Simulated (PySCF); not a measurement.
H₃BCl₂O₂Si, SMILES OB(O)[SiH](Cl)Cl, CAM-B3LYP/def2-SVP optimised geometry.

```
9

Si    -0.64    -1.20     0.04
Cl    -1.30    -1.51     1.98
Cl    -2.27    -1.02    -1.22
B      0.49     0.49     0.00
O      1.85     0.49     0.00
O     -0.16     1.67     0.00
H      0.09    -2.43    -0.36
H      2.27    -0.38     0.00
H      0.44     2.43     0.01
```

Density from CAM-B3LYP/def2-TZVP (PySCF) at that geometry.

Minimum of the electron density along straight lines between bonded atoms, close to the bond critical point (lines longer than 1.1 times the sum of covalent radii, or with two minima, are not listed):

| bond | length / Å | ρ at the minimum / e bohr⁻³ | ∇²ρ there / e bohr⁻⁵ | position (fraction from the first atom) |
|---|---|---|---|---|
| Si1–Cl2 | 2.073 | 0.097 | 0.19 | 0.36 |
| Si1–Cl3 | 2.065 | 0.099 | 0.20 | 0.36 |
| Si1–B4 | 2.028 | 0.120 | [?] | 0.39 |
| B4–O5 | 1.359 | 0.211 | 0.93 | 0.33 |
| B4–O6 | 1.347 | 0.219 | 0.95 | 0.33 |
| Si1–H7 | 1.487 | 0.126 | 0.12 | 0.49 |
| O5–H8 | 0.963 | 0.356 | -2.45 | 0.81 |
| O6–H9 | 0.968 | 0.350 | -2.38 | 0.81 |

### Question
Complete the blanks.

### Answer

- Si1–B4, ∇²ρ there / e bohr⁻⁵: -0.13
